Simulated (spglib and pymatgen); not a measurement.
# Rb$_{4}$TlSbCl$_{12}$ in P4/mmm

Space group P4/mmm (No. 123); a = b = 7.500 Å, c = 10.386 Å, α = β = γ = 90.00°

```
atom  site  symmetry       x       y       z
----  ----  --------  ------  ------  ------
Rb      4i      2mm.  0.0000  0.5000  0.2136
Tl      1a     4/mmm  0.0000  0.0000  0.0000
Sb      1d     4/mmm  0.5000  0.5000  0.5000
Cl      2g       4mm  0.0000  0.0000  0.2512
Cl      2h       4mm  0.5000  0.5000  0.2664
Cl      4k      m.2m  0.2720  0.2720  0.5000
Cl      4j      m.2m  0.2493  0.2493  0.0000
```

Question: List all atoms of the conventional cell.

Answer: 18 atoms, in fractional coordinates:

```csv
atom,x,y,z
Rb,0.0000,0.5000,0.2136
Rb,0.0000,0.5000,0.7864
Rb,0.5000,0.0000,0.2136
Rb,0.5000,0.0000,0.7864
Tl,0.0000,0.0000,0.0000
Sb,0.5000,0.5000,0.5000
Cl,0.0000,0.0000,0.2512
Cl,0.0000,0.0000,0.7488
Cl,0.5000,0.5000,0.2664
Cl,0.5000,0.5000,0.7336
Cl,0.2720,0.2720,0.5000
Cl,0.2720,0.7280,0.5000
Cl,0.7280,0.2720,0.5000
Cl,0.7280,0.7280,0.5000
Cl,0.2493,0.2493,0.0000
Cl,0.2493,0.7507,0.0000
Cl,0.7507,0.2493,0.0000
Cl,0.7507,0.7507,0.0000
```

Structure: Materials Project mp-1219616, relaxed with DFT. By spglib and pymatgen, symprec 0.01 Å.
